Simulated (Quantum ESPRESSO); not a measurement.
# Convergence series on TaSbO4 (P1, 24 atoms in the cell)

```
CELL_PARAMETERS angstrom
      5.55312     0.00000     0.00000
      0.00000    11.86571     0.00000
      0.00000     0.00000     4.97034
ATOMIC_POSITIONS crystal
  Ta 0.62666 0.25286 0.24324
  Ta 0.37907 0.74777 0.74222
  Ta 0.87106 0.74847 0.24331
  Ta 0.12286 0.24760 0.75124
  Sb 0.24246 0.00098 0.19035
  Sb 0.75023 0.99919 0.79446
  Sb 0.24917 0.49913 0.30285
  Sb 0.74733 0.50020 0.70196
  O  0.58398 0.09422 0.08023
  O  0.42212 0.90811 0.91991
  O  0.92348 0.90479 0.08346
  O  0.07630 0.09296 0.92046
  O  0.57774 0.40681 0.41860
  O  0.42036 0.59621 0.58394
  O  0.91503 0.59586 0.41662
  O  0.08658 0.40452 0.58333
  O  0.34459 0.19834 0.49282
  O  0.65819 0.80084 0.50755
  O  0.15706 0.80120 0.49802
  O  0.84398 0.19989 0.51234
  O  0.35307 0.30359 0.01237
  O  0.65152 0.69952 0.99877
  O  0.15271 0.69385 0.00336
  O  0.84447 0.30308 0.99856
```

Method: PBEsol, GBRV 1.5 ultrasoft (PBESOL) pseudopotentials (plane waves; Quantum ESPRESSO).

The starting cell comes from a database of computed structures (which also holds hypothetical and non-ambient phases and stackings), without a prior relaxation at this level. Its atoms were displaced at random from the sites of space group no. 52. Spin-orbit coupling is off. In the base run, forces exceed 1 eV/Å.

Held fixed: occupations = fixed; potentials = {Ta: ta_pbesol_v1.uspp.F.UPF, Sb: sb_pbesol_v1.4.uspp.F.UPF, O: o_pbesol_v1.2.uspp.F.UPF}; K_POINTS = automatic 3 2 3 0 0 0; nbnd = 108; conv_thr = 1e-09 Ry. Moved along with it: ecutrho.

ΔF is the free energy per atom less that of the last row (46 Ry).

| ecutwfc | ΔF (meV/atom) | pressure (GPa) | largest force (eV/Å) | gap on the mesh (eV) | plane waves | iterations |
|---|---|---|---|---|---|---|
| 16 Ry | 18276.4 | -686.39 | 4.579 | 2.809 | 2404 | 15 |
| 20 Ry | 5409.3 | -264.41 | 2.088 | 2.999 | 3349 | 17 |
| 24 Ry | 1503.4 | -93.17 | 2.121 | 2.951 | 4400 | 17 |
| 28 Ry | 365.2 | -28.02 | 2.274 | 2.939 | 5546 | 16 |
| 32 Ry | ___ | -6.37 | 2.268 | 2.939 | 6792 | 18 |
| 36 Ry | 20.1 | -0.26 | 2.300 | 2.939 | 8087 | 19 |
| 40 Ry | ___ | 0.86 | 2.308 | 2.938 | 9474 | 18 |
| 46 Ry | 0.00 | 0.90 | 2.296 | 2.938 | 11667 | 18 |

Complete the blanks.


- 32 Ry, ΔF (meV/atom): 81.6
- 40 Ry, ΔF (meV/atom): 7.8
